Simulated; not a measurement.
The gradient vanishes at this geometry of [B(Me)3]+.

```xyz
13

B      0.0001     0.0001     0.0000
C      1.3837     0.7988     0.0000
H      2.3463     1.3535     0.0000
H      1.9340    -0.1876     0.0000
H      0.8056     1.7691     0.0000
C     -1.3836     0.7989     0.0000
H     -2.3459     1.3538     0.0000
H     -1.9338    -0.1875     0.0000
H     -0.8051     1.7689     0.0000
C     -0.0004    -1.5971     0.0000
H     -0.0002    -2.7081     0.0000
H     -1.1297    -1.5813     0.0000
H      1.1291    -1.5813     0.0000
```
Charge +1, spin multiplicity 2.

Question: Is this stationary point a minimum or a saddle point for B3LYP (VWN5)/def2-TZVP, unrestricted as run? Give the evidence from the Hessian.

Answer: Saddle of order 5, 2290i, 2290i, 1287i, 223i cm⁻¹. Harmonic wavenumbers (cm⁻¹): 2290i, 2290i, 1287i, 223i, 220i, 283, 283, 395, 422, 422, 477, 501 (the lowest ones). The lowest imaginary mode moves mainly H12, H13, H11, H5, H3. Stepping along it and relaxing lowers the energy by 237.2 kcal/mol: the bonds are kept (that point against this one: B–C 1.52/1.53/1.87 against 1.60 Å; C–H 1.08/1.09 against 1.11/1.13 Å; sorted bond angles differing by up to 67°, perhaps another electronic state), and the point group is then Cs (minimum). Another start of this set ends 0.19 kcal/mol lower than the final point (same bonds; that end against this one: B–C 1.51/1.63 against 1.52/1.53/1.87 Å; sorted bond angles differing by up to 16°; C–B–C–H torsions 4/5/29/52° against 0/1/56/58°, perhaps another electronic state; Cs). At the final point <S²> = 0.75. At the first point: <S²> is 1.82 against 0.75 for a pure state, so the energy is that of a mixture of spin states. So large a drop along so stiff a mode may mean that the electronic configuration changes on the way.
